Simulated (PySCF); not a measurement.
Gas-phase reaction: H2CSiH2 + (CH3)2Si → Si2H6 + C3H4 (cyclic)

Computed with PySCF and rigid-rotor harmonic-oscillator thermochemistry at 1 bar. † marks an energy on the PBE0/def2-TZVP geometry and frequencies. CCSD(T) freezes the core. All species are closed-shell singlets. No R ln 2 is added for the mirror-image form of (CH3)2Si. H2CSiH2, (CH3)2Si: computed as isolated molecules; such fragments, hydroxides, amides, oligomers or adducts are transient or little studied in the gas. CCSD(T) isn't extrapolated to the basis-set limit; its ΔH°(298 K) is -1.1 kJ in def2-SVP and 20.1 kJ in def2-TZVPP. The harmonic model lacks anharmonicity and excited electronic states, which grow with temperature; levels with a mode under 35 cm⁻¹ are left out. Internal rotation in (CH3)2Si, Si2H6 is treated as a harmonic vibration of one conformer, which makes the entropy rough.

ΔH° and ΔS° at 298 K: BLYP/def2-TZVP† 22 kJ, -26 J/K; CCSD(T)/def2-SVP† -1 kJ, -26 J/K; HF/def2-TZVP† -13 kJ, -26 J/K; M06-2X/def2-TZVP† 12 kJ, -26 J/K; r2SCAN/def2-TZVP† 5 kJ, -26 J/K; LDA/def2-TZVP† 11 kJ, -26 J/K.

With the heat capacities included, give log10 K (1 bar) at 800, 1200, 1400, 2000, 2500 K from BLYP/def2-TZVP†, CCSD(T)/def2-SVP†, HF/def2-TZVP†, M06-2X/def2-TZVP†, r2SCAN/def2-TZVP†, LDA/def2-TZVP†.


| T (K) | BLYP/def2-TZVP† | CCSD(T)/def2-SVP† | HF/def2-TZVP† | M06-2X/def2-TZVP† | r2SCAN/def2-TZVP† | LDA/def2-TZVP† |
|---|---|---|---|---|---|---|
| 800 | -2.9 | -1.3 | -0.5 | -2.2 | -1.8 | -2.1 |
| 1200 | -2.3 | -1.3 | -0.8 | -1.9 | -1.6 | -1.9 |
| 1400 | -2.2 | -1.3 | -0.9 | -1.8 | -1.6 | -1.8 |
| 2000 | -1.9 | -1.3 | -1.0 | -1.6 | -1.4 | -1.6 |
| 2500 | -1.7 | -1.2 | -1.0 | -1.5 | -1.4 | -1.5 |
